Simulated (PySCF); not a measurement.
Gas-phase reaction: GeI₂ + 3 Cl ⇌ GeCl₃ + I₂

Method: PySCF energies (xtb for GFN2) plus ideal-gas RRHO corrections (1 bar). † marks an energy on the PBE0/def2-TZVP geometry and frequencies; other levels use their own. MP2 and CCSD(T) freeze the core. Open shells (unrestricted): Cl (multiplicity 2, electronic degeneracy 6), GeCl₃ (multiplicity 2); the rest are closed-shell singlets. GFN2 has no spin-polarisation term. Spin-orbit splitting is ignored; it lowers the true energy and changes the entropy of Cl. I: scalar-relativistic def2 core potential, no spin-orbit coupling. Ge: all electrons, no relativistic terms. GeCl₃: computed as isolated molecules; such fragments, hydroxides, amides, oligomers or adducts are transient or little studied in the gas. MP2 isn't extrapolated to the basis-set limit; its ΔH°(298 K) is -542.2 kJ in def2-SVP and -615.6 kJ in def2-TZVPP. CCSD(T) isn't extrapolated to the basis-set limit. The harmonic model lacks anharmonicity and excited electronic states, which grow with temperature; levels with a mode under 35 cm⁻¹ are left out. Soft modes under 120 cm⁻¹ make the harmonic entropy rough for GeI₂.

ΔH° and ΔS° at 298 K: CCSD(T)/def2-SVP† -507 kJ, -243 J/K; GFN2-xTB -587 kJ, -232 J/K; MP2/def2-TZVPP† -616 kJ, -243 J/K; PBE/def2-TZVP† -624 kJ, -243 J/K.

Q: With the heat capacities included, give log10 K (1 bar) at 500, 800, 1200, 1400, 1600 K from CCSD(T)/def2-SVP†, GFN2-xTB, MP2/def2-TZVPP†, PBE/def2-TZVP†.

A: 
```
T (K)  CCSD(T)/def2-SVP†  GFN2-xTB  MP2/def2-TZVPP†  PBE/def2-TZVP†
-----  -----------------  --------  ---------------  --------------
500                 40.3      49.2             51.6            52.4
800                 20.3      26.2             27.4            27.9
1200                 9.3      13.4             14.0            14.3
1400                 6.1       9.7             10.1            10.4
1600                 3.7       7.0              7.3             7.5
```
